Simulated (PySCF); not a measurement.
Gas-phase reaction: 2 Si₃O₃ → 3 Si₂O₂

Energies from PySCF (xtb for GFN2), thermal terms from the rigid-rotor harmonic-oscillator model, ideal gas at 1 bar. † marks an energy on the PBE0/def2-TZVP geometry and frequencies; other levels use their own. MP2 and CCSD(T) freeze the core. 6-31G* has spherical d functions here. All species are closed-shell singlets. B3LYP is the form with VWN-RPA correlation. Si₃O₃, Si₂O₂: computed as isolated molecules; such fragments, hydroxides, amides, oligomers or adducts are transient or little studied in the gas. MP2 isn't extrapolated to the basis-set limit; its ΔH°(298 K) is 288.6 kJ in def2-SVP and 260.2 kJ in def2-TZVPP. CCSD(T) isn't extrapolated to the basis-set limit; its ΔH°(298 K) is 295.0 kJ in def2-SVP and 269.2 kJ in def2-TZVPP. The harmonic model lacks anharmonicity and excited electronic states, which grow with temperature; levels with a mode under 35 cm⁻¹ are left out. Soft modes under 120 cm⁻¹ make the harmonic entropy rough for Si₃O₃.

ΔH° and ΔS° at 298 K: B3LYP/6-31G* 273 kJ, 156 J/K; CCSD(T)/def2-TZVPP† 269 kJ, 151 J/K; GFN2-xTB 494 kJ, 165 J/K; HF/def2-TZVP† 292 kJ, 151 J/K; MP2/def2-SVP† 289 kJ, 151 J/K; MP2/def2-TZVPP† 260 kJ, 151 J/K.

**Question.** With the heat capacities included, give log10 K (1 bar) at 500, 600, 800, 2000, 2500 K from B3LYP/6-31G*, CCSD(T)/def2-TZVPP†, GFN2-xTB, HF/def2-TZVP†, MP2/def2-SVP†, MP2/def2-TZVPP†.

**Answer.** 
```tsv
T (K)	B3LYP/6-31G*	CCSD(T)/def2-TZVPP†	GFN2-xTB	HF/def2-TZVP†	MP2/def2-SVP†	MP2/def2-TZVPP†
500	-20.5	-20.3	-43.1	-22.7	-22.3	-19.4
600	-15.8	-15.7	-34.5	-17.7	-17.4	-14.9
800	-10.0	-10.0	-23.8	-11.5	-11.2	-9.4
2000	0.1	0.0	-4.9	-0.6	-0.5	0.2
2500	1.4	1.2	-2.5	0.7	0.8	1.4
```
